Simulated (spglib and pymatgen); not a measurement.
## LuGaCoO4 structure problem

A powder of LuGaCoO₄ is trigonal.

Simulated powder pattern, Cu Kα, λ = 1.54184 Å (kinematic, ideal powder, no thermal factors, no anomalous dispersion; the 18 strongest lines at most, above 1 %, up to 2θ = 90°):

```json
[
 {"2θ (°)": "10.48", "I/Imax (%)": "59"},
 {"2θ (°)": "21.06", "I/Imax (%)": "37"},
 {"2θ (°)": "30.35", "I/Imax (%)": "100"},
 {"2θ (°)": "31.81", "I/Imax (%)": "52"},
 {"2θ (°)": "33.37", "I/Imax (%)": "97"},
 {"2θ (°)": "35.07", "I/Imax (%)": "85"},
 {"2θ (°)": "41.74", "I/Imax (%)": "23"},
 {"2θ (°)": "47.20", "I/Imax (%)": "47"},
 {"2θ (°)": "53.52", "I/Imax (%)": "57"},
 {"2θ (°)": "56.53", "I/Imax (%)": "16"},
 {"2θ (°)": "58.14", "I/Imax (%)": "15"},
 {"2θ (°)": "59.91", "I/Imax (%)": "34"},
 {"2θ (°)": "62.77", "I/Imax (%)": "13"},
 {"2θ (°)": "63.62", "I/Imax (%)": "43"},
 {"2θ (°)": "64.55", "I/Imax (%)": "15"},
 {"2θ (°)": "65.60", "I/Imax (%)": "15"},
 {"2θ (°)": "88.61", "I/Imax (%)": "13"},
 {"2θ (°)": "89.57", "I/Imax (%)": "14"}
]
```

Task: What lattice and cell parameters give these lines?

Result: Centring R, a = 3.424 Å, b = 3.424 Å, c = 25.317 Å, α = 90.00°, β = 90.00°, γ = 120.00°. Lines: 10.48° (0003), 21.06° (0006), 30.35° (1 0 -1 1), 31.81° (0009), 33.37° (1 0 -1 4), 35.07° (0 1 -1 5), 41.74° (0 1 -1 8), 47.20° (1 0 -1 10), 53.52° (1 1 -2 0), 56.53° (1 0 -1 13), 58.14° (1 1 -2 6), 59.91° (0 1 -1 14), 62.77° (0 2 -2 1), 63.62° (1 1 -2 9), 64.55° (0 2 -2 4), 65.60° (2 0 -2 5), 88.61° (2 1 -3 4), 89.57° (1 2 -3 5). The structure behind the pattern has space group R3m, hexagonal axes (No. 160); the lines alone need not fix it.

The structure is the DFT-relaxed one (GGA, GGA+U or r2SCAN) of Materials Project entry mp-1222272. (spglib and pymatgen; tolerance 0.01 Å.)
